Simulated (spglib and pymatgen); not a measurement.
AlGaSb₂ in R3m

```cif
data_Al3Ga3Sb6
_chemical_formula_sum 'Al3 Ga3 Sb6'
_space_group_name_H-M_alt 'R3m :H'
_space_group_IT_number 160
_space_group_name_Hall 'R 3 -2"'
_cell_length_a 4.35756
_cell_length_b 4.35756
_cell_length_c 21.32707
_cell_angle_alpha 90.000
_cell_angle_beta 90.000
_cell_angle_gamma 120.000
loop_
_atom_site_label
_atom_site_type_symbol
_atom_site_symmetry_multiplicity
_atom_site_Wyckoff_symbol
_atom_site_fract_x
_atom_site_fract_y
_atom_site_fract_z
_atom_site_occupancy
Al1 Al 3 a 0.00000 0.00000 0.00018 1
Ga1 Ga 3 a 0.00000 0.00000 0.49995 1
Sb1 Sb 3 a 0.00000 0.00000 0.87466 1
Sb2 Sb 3 a 0.00000 0.00000 0.37519 1
```

Problem. Do the factor-group analysis of the Γ-point phonons.

Solution. Point group 3m, 4 atoms in the primitive cell, 12 modes. Γ = 4A1 + 4E. Acoustic: A1 + E. IR active: 3A1 + 3E. Raman active: 3A1 + 3E. Silent: none. (Labels as in phonopy's character tables, standard setting.)

Coordinates from mp-1228895 of the Materials Project (computed, not measured). Analysis: spglib and pymatgen, 0.01 Å.
